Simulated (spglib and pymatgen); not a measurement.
```cif
data_Ni12P7Y2
_chemical_formula_sum 'Y2 Ni12 P7'
_space_group_name_H-M_alt 'P-6'
_space_group_IT_number 174
_space_group_name_Hall 'P -6'
_cell_length_a 9.01888
_cell_length_b 9.01888
_cell_length_c 3.67049
_cell_angle_alpha 90.000
_cell_angle_beta 90.000
_cell_angle_gamma 120.000
loop_
_atom_site_label
_atom_site_type_symbol
_atom_site_symmetry_multiplicity
_atom_site_Wyckoff_symbol
_atom_site_fract_x
_atom_site_fract_y
_atom_site_fract_z
_atom_site_occupancy
Y1 Y 1 e 0.66667 0.33333 0.00000 1
Y2 Y 1 d 0.33333 0.66667 0.50000 1
Ni1 Ni 3 j 0.05977 0.62613 0.00000 1
Ni2 Ni 3 j 0.27377 0.12203 0.00000 1
Ni3 Ni 3 k 0.43037 0.04853 0.50000 1
Ni4 Ni 3 k 0.12267 0.21713 0.50000 1
P1 P 3 j 0.11297 0.40653 0.00000 1
P2 P 3 k 0.40477 0.29423 0.50000 1
P3 P 1 a 0.00000 0.00000 0.00000 1
```

Compute the powder pattern for Mo Kα radiation (λ = 0.71073 Å).

Simulated powder pattern, Mo Kα, λ = 0.71073 Å (kinematic, ideal powder, no thermal factors, no anomalous dispersion; the 30 strongest lines at most, above 1 %, up to 2θ = 45°):

| 2θ (°) | d (Å) | I/Imax (%) | hkl |
|---|---|---|---|
| 13.83 | 2.952 | 6.7 | (1 2 -3 0)+(2 1 -3 0) |
| 14.34 | 2.847 | 3.4 | (1 1 -2 1) |
| 15.69 | 2.604 | 4.5 | (3 0 -3 0) |
| 17.77 | 2.300 | 100 | (1 2 -3 1)+(2 1 -3 1) |
| 18.14 | 2.255 | 5.2 | (2 2 -4 0) |
| 18.88 | 2.166 | 8.0 | (3 1 -4 0)+(1 3 -4 0) |
| 19.27 | 2.124 | 9.8 | (3 0 -3 1) |
| 20.97 | 1.953 | 11 | (4 0 -4 0) |
| 21.32 | 1.921 | 3.7 | (2 2 -4 1) |
| 21.96 | 1.866 | 17 | (3 1 -4 1)+(1 3 -4 1) |
| 22.33 | 1.835 | 22 | (0002) |
| 22.88 | 1.792 | 9.6 | (2 3 -5 0)+(3 2 -5 0) |
| 24.07 | 1.704 | 17 | (4 1 -5 0)+(1 4 -5 0) |
| 25.50 | 1.610 | 8.1 | (2 3 -5 1)+(3 2 -5 1) |
| 28.63 | 1.437 | 3.9 | (5 0 -5 1) |
| 29.40 | 1.400 | 4.2 | (3 1 -4 2)+(1 3 -4 2) |
| 30.08 | 1.369 | 7.6 | (4 2 -6 1)+(2 4 -6 1) |
| 30.82 | 1.337 | 6.3 | (4 0 -4 2) |
| 31.47 | 1.310 | 2.9 | (5 1 -6 1)+(1 5 -6 1) |
| 32.18 | 1.282 | 6.0 | (2 3 -5 2)+(3 2 -5 2) |
| 33.01 | 1.251 | 2.8 | (2 5 -7 0)+(5 2 -7 0) |
| 33.06 | 1.249 | 12 | (4 1 -5 2)+(1 4 -5 2) |
| 33.67 | 1.227 | 3.7 | (6 0 -6 1) |
| 34.10 | 1.212 | 3.1 | (4 3 -7 1)+(3 4 -7 1) |
| 36.56 | 1.133 | 5.3 | (1 6 -7 1)+(6 1 -7 1) |
| 36.65 | 1.130 | 10 | (1 2 -3 3)+(2 1 -3 3) |
| 38.89 | 1.068 | 4.8 | (3 5 -8 1)+(7 0 -7 1) |
| 40.18 | 1.035 | 3.1 | (7 1 -8 0)+(1 7 -8 0) |
| 40.22 | 1.034 | 2.8 | (2 5 -7 2)+(5 2 -7 2) |
| 43.22 | 0.965 | 3.4 | (5 4 -9 1)+(4 5 -9 1) |

The structure is the DFT-relaxed one (GGA, GGA+U or r2SCAN) of Materials Project entry mp-1191078. (spglib and pymatgen; tolerance 0.01 Å.)
